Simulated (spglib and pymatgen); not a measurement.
Simulated powder pattern, Cu Kα1, λ = 1.54056 Å (kinematic, ideal powder, no thermal factors, no anomalous dispersion; the 14 strongest lines at most, above 1 %, up to 2θ = 90°):

| 2θ (°) | I/Imax (%) |
|---|---|
| 34.75 | 76 |
| 38.69 | 42 |
| 40.34 | 49 |
| 41.37 | 100 |
| 44.32 | 24 |
| 46.29 | 38 |
| 48.58 | 22 |
| 52.98 | 19 |
| 62.29 | 14 |
| 64.93 | 18 |
| 66.81 | 23 |
| 73.35 | 28 |
| 79.55 | 26 |
| 89.88 | 18 |

Question: To which candidate does the pattern belong?
(A) Dy(MnGe)2, I4/mmm (No. 139), a = b = 4.0704 Å, c = 10.9661 Å, α = β = γ = 90.00°
(B) Ca(MnGe)2, I4/mmm (No. 139), a = b = 4.2037 Å, c = 10.9567 Å, α = β = γ = 90.00°
(C) Dy(NiGe)2, I4/mmm (No. 139), a = b = 4.0357 Å, c = 9.6879 Å, α = β = γ = 90.00°
(D) Dy(MnGe)6, P6/mmm (No. 191), a = b = 5.1588 Å, c = 8.1686 Å, α = β = 90.00°, γ = 120.00°

Answer: D, Dy(MnGe)6, P6/mmm (No. 191), a = b = 5.1588 Å, c = 8.1686 Å, α = β = 90.00°, γ = 120.00°

Other candidates: Dy(MnGe)2, DFT-relaxed, Materials Project mp-21000; Dy(NiGe)2, DFT-relaxed, Materials Project mp-21415; Ca(MnGe)2, DFT-relaxed, Materials Project mp-19824.

Structure: Materials Project mp-20668, relaxed with DFT. Worked out with spglib and pymatgen to 0.01 Å.
